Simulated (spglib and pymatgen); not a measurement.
## SnF2 in C2/c

Space group C2/c (No. 15); a = 13.087 Å, b = 4.877 Å, c = 13.734 Å, α = 90.00°, β = 108.89°, γ = 90.00°

| atom | site | symmetry | x | y | z |
|---|---|---|---|---|---|
| Sn | 8f | 1 | 0.1159 | 0.4697 | 0.1858 |
| Sn | 8f | 1 | 0.3715 | 0.4975 | 0.0577 |
| F | 8f | 1 | 0.0320 | 0.1715 | 0.5828 |
| F | 8f | 1 | 0.1767 | 0.3410 | 0.0421 |
| F | 8f | 1 | 0.2573 | 0.2335 | 0.3061 |
| F | 8f | 1 | 0.3849 | 0.2174 | 0.1797 |

Task: List all atoms of the conventional cell.

Result: 48 atoms, in fractional coordinates:

| atom | x | y | z |
|---|---|---|---|
| Sn | 0.1159 | 0.4697 | 0.1858 |
| Sn | 0.1159 | 0.5303 | 0.6858 |
| Sn | 0.3841 | 0.0303 | 0.8142 |
| Sn | 0.3841 | 0.9697 | 0.3142 |
| Sn | 0.6159 | 0.0303 | 0.6858 |
| Sn | 0.6159 | 0.9697 | 0.1858 |
| Sn | 0.8841 | 0.4697 | 0.3142 |
| Sn | 0.8841 | 0.5303 | 0.8142 |
| Sn | 0.1285 | 0.0025 | 0.9423 |
| Sn | 0.1285 | 0.9975 | 0.4423 |
| Sn | 0.3715 | 0.4975 | 0.0577 |
| Sn | 0.3715 | 0.5025 | 0.5577 |
| Sn | 0.6285 | 0.4975 | 0.4423 |
| Sn | 0.6285 | 0.5025 | 0.9423 |
| Sn | 0.8715 | 0.0025 | 0.5577 |
| Sn | 0.8715 | 0.9975 | 0.0577 |
| F | 0.0320 | 0.1715 | 0.5828 |
| F | 0.0320 | 0.8285 | 0.0828 |
| F | 0.4680 | 0.3285 | 0.4172 |
| F | 0.4680 | 0.6715 | 0.9172 |
| F | 0.5320 | 0.3285 | 0.0828 |
| F | 0.5320 | 0.6715 | 0.5828 |
| F | 0.9680 | 0.1715 | 0.9172 |
| F | 0.9680 | 0.8285 | 0.4172 |
| F | 0.1767 | 0.3410 | 0.0421 |
| F | 0.1767 | 0.6590 | 0.5421 |
| F | 0.3233 | 0.1590 | 0.9579 |
| F | 0.3233 | 0.8410 | 0.4579 |
| F | 0.6767 | 0.1590 | 0.5421 |
| F | 0.6767 | 0.8410 | 0.0421 |
| F | 0.8233 | 0.3410 | 0.4579 |
| F | 0.8233 | 0.6590 | 0.9579 |
| F | 0.2427 | 0.2665 | 0.6939 |
| F | 0.2427 | 0.7335 | 0.1939 |
| F | 0.2573 | 0.2335 | 0.3061 |
| F | 0.2573 | 0.7665 | 0.8061 |
| F | 0.7427 | 0.2335 | 0.1939 |
| F | 0.7427 | 0.7665 | 0.6939 |
| F | 0.7573 | 0.2665 | 0.8061 |
| F | 0.7573 | 0.7335 | 0.3061 |
| F | 0.1151 | 0.2826 | 0.8203 |
| F | 0.1151 | 0.7174 | 0.3203 |
| F | 0.3849 | 0.2174 | 0.1797 |
| F | 0.3849 | 0.7826 | 0.6797 |
| F | 0.6151 | 0.2174 | 0.3203 |
| F | 0.6151 | 0.7826 | 0.8203 |
| F | 0.8849 | 0.2826 | 0.6797 |
| F | 0.8849 | 0.7174 | 0.1797 |

The structure is the DFT-relaxed one (GGA, GGA+U or r2SCAN) of Materials Project entry mp-2843. By spglib and pymatgen, symprec 0.01 Å.
